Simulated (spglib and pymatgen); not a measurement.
```yaml
crystal:
  lattice:
    - [4.06872, 0.00000, 0.00000]
    - [0.00000, 4.06872, 0.00000]
    - [0.00000, 0.00000, 7.95181]
  atoms:
    - { symbol: Hf, position: [0.00000, 0.00000, 0.73623] }
    - { symbol: Hf, position: [0.00000, 0.00000, 0.26377] }
    - { symbol: B, position: [0.50000, 0.50000, 0.00000] }
    - { symbol: Ir, position: [0.00000, 0.50000, 0.00000] }
    - { symbol: Ir, position: [0.50000, 0.00000, 0.00000] }
    - { symbol: Ir, position: [0.00000, 0.50000, 0.50000] }
    - { symbol: Ir, position: [0.50000, 0.00000, 0.50000] }
    - { symbol: Ir, position: [0.50000, 0.50000, 0.73927] }
    - { symbol: Ir, position: [0.50000, 0.50000, 0.26073] }
```

Task: Compute the reciprocal basis b1, b2, b3 (a_i·b_j = 2π δ_ij).

Result: rows in 1/Å:
```
1.5443  0.0000  0.0000
0.0000  1.5443  0.0000
0.0000  0.0000  0.7902
```

Zone volume 1.884 Å⁻³.

Task: How many irreducible k-points remain of a Γ-centred 8×8×4 mesh, with time reversal?

Result: 45 of 256.

Coordinates from mp-1223830 of the Materials Project (computed, not measured). Worked out with spglib and pymatgen to 0.01 Å.
